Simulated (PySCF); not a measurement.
Gas-phase reaction: 2 SiHCl + 2 H = SiH4 + SiCl2

Computed with PySCF and rigid-rotor harmonic-oscillator thermochemistry at 1 bar. † marks an energy on the PBE0/def2-TZVP geometry and frequencies; other levels use their own. MP2 freezes the core. Open shells (unrestricted): H (multiplicity 2); the rest are closed-shell singlets. SiHCl: computed as isolated molecules; such fragments, hydroxides, amides, oligomers or adducts are transient or little studied in the gas. MP2 isn't extrapolated to the basis-set limit.

MP2/def2-TZVPP† gives ΔH°(298 K) = -677 kJ.

Question: What do PBE/def2-TZVP†, PBE0/def2-SVP†, PBE/def2-SVP give?

Answer: PBE/def2-TZVP†: -668 kJ; PBE0/def2-SVP†: -678 kJ; PBE/def2-SVP: -670 kJ. For scale, ΔH°(298 K) is -677 kJ at this level, -683 kJ at ωB97M-V/def2-TZVP†, and runs from -754 to -565 kJ over the 20 levels computed.
